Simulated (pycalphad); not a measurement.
CALPHAD calculation (pycalphad, COST 507 light-alloy database (1999)), 1 atm. The database dates from 1999; later assessments differ in places, in temperatures and in the compounds included. Phase fractions are per mole of atoms. Diffusion is slow at the low end, where real alloys seldom reach equilibrium.

Task: Give the equilibrium state of Al-19.98Zn (at.%) at 137 °C.

Result: 
```
T = 410.00 K, P = 101325 Pa, N = 1 mol of atoms
G = -13238 J/mol, H = 3162 J/mol, S = 40.00 J/(mol K)  (SER reference)
chemical potentials (J/mol): Al -12159, Zn -17558
phase             fraction      x(Al)      x(Zn)
FCC_A1              0.8237     0.9709     0.0291
HCP_ZN              0.1763     0.0024     0.9976
```

Task: Give the equilibrium state of Al-19.98Zn (at.%) at 537 °C.

Result: FCC_A1, fraction 0.826, with 15.6 Zn at.%; LIQUID, fraction 0.174, with 40.8 Zn at.%.

FCC_A1 is fcc; HCP_ZN is hcp (Zn).
